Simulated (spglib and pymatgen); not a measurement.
## Rb2LuCl5: one structure

Consider the following.

```
Rb2LuCl5
1.0
    9.29843     0.00000     0.00000
    0.00000     7.24316     0.00000
    0.00000     0.00000    14.65851
Rb Lu Cl
8 4 20
Direct
  0.16879   0.25000   0.41571
  0.83121   0.75000   0.58429
  0.33121   0.75000   0.91571
  0.66879   0.25000   0.08429
  0.46808   0.25000   0.70850
  0.53192   0.75000   0.29150
  0.03192   0.75000   0.20850
  0.96808   0.25000   0.79150
  0.18568   0.25000   0.06271
  0.81432   0.75000   0.93729
  0.31432   0.75000   0.56271
  0.68568   0.25000   0.43729
  0.03243   0.25000   0.20495
  0.96757   0.75000   0.79505
  0.46757   0.75000   0.70495
  0.53243   0.25000   0.29505
  0.34627   0.99382   0.11345
  0.65373   0.00618   0.88655
  0.15373   0.00618   0.61345
  0.84627   0.99382   0.38655
  0.84627   0.50618   0.38655
  0.15373   0.49382   0.61345
  0.65373   0.49382   0.88655
  0.34627   0.50618   0.11345
  0.28345   0.25000   0.89810
  0.71655   0.75000   0.10190
  0.21655   0.75000   0.39810
  0.78345   0.25000   0.60190
  0.00000   0.50000   0.00000
  0.50000   0.50000   0.50000
  0.50000   0.00000   0.50000
  0.00000   0.00000   0.00000
```

Task: What is the symmetry of this crystal? Give space group, standard cell and sites.

Result: Orthorhombic, point group mmm, Pearson symbol oP32; the primitive cell holds 32 atoms. Sites, in one of the equivalent choices of origin:

Space group Pnma (No. 62); a = 9.2984 Å, b = 7.2432 Å, c = 14.6585 Å, α = β = γ = 90.00°

```csv
atom,site,symmetry,x,y,z
Rb,4c,.m.,0.1688,0.2500,0.4157
Rb,4c,.m.,0.0319,0.7500,0.2085
Lu,4c,.m.,0.1857,0.2500,0.0627
Cl,4c,.m.,0.0324,0.2500,0.2049
Cl,8d,1,0.1537,0.0062,0.6135
Cl,4c,.m.,0.2166,0.7500,0.3981
Cl,4a,-1,0.0000,0.0000,0.0000
```

Coordinates from mp-1209613 of the Materials Project (computed, not measured). By spglib and pymatgen, symprec 0.01 Å.
